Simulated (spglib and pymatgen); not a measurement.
Data:

```cif
data_As2Ba4
_chemical_formula_sum 'Ba4 As2'
_space_group_name_H-M_alt 'P 1'
_space_group_IT_number 1
_cell_length_a 9.72430
_cell_length_b 9.72430
_cell_length_c 9.72430
_cell_angle_alpha 149.552
_cell_angle_beta 149.552
_cell_angle_gamma 43.599
loop_
_space_group_symop_operation_xyz
  'x, y, z'
loop_
_atom_site_label
_atom_site_type_symbol
_atom_site_fract_x
_atom_site_fract_y
_atom_site_fract_z
_atom_site_occupancy
Ba1 Ba 0.31593 0.31593 0.00000 1
Ba2 Ba 0.68407 0.68407 0.00000 1
Ba3 Ba 0.00000 0.50000 0.50000 1
Ba4 Ba 0.50000 0.00000 0.50000 1
As1 As 0.13225 0.13225 0.00000 1
As2 As 0.86775 0.86775 0.00000 1
```

Question: Reduce this cell to its standard setting and name the space group.

Answer: Tetragonal, point group 4/mmm, Pearson symbol tI12; the primitive cell holds 6 atoms. Sites, in one of the equivalent choices of origin:

Space group I4/mmm (No. 139); a = b = 5.1070 Å, c = 18.0578 Å, α = β = γ = 90.00°

| atom | site | symmetry | x | y | z |
|---|---|---|---|---|---|
| Ba | 4e | 4mm | 0.0000 | 0.0000 | 0.3159 |
| Ba | 4c | mmm. | 0.0000 | 0.5000 | 0.0000 |
| As | 4e | 4mm | 0.0000 | 0.0000 | 0.1322 |

The structure is the DFT-relaxed one (GGA, GGA+U or r2SCAN) of Materials Project entry mp-2768. By spglib and pymatgen, symprec 0.01 Å.
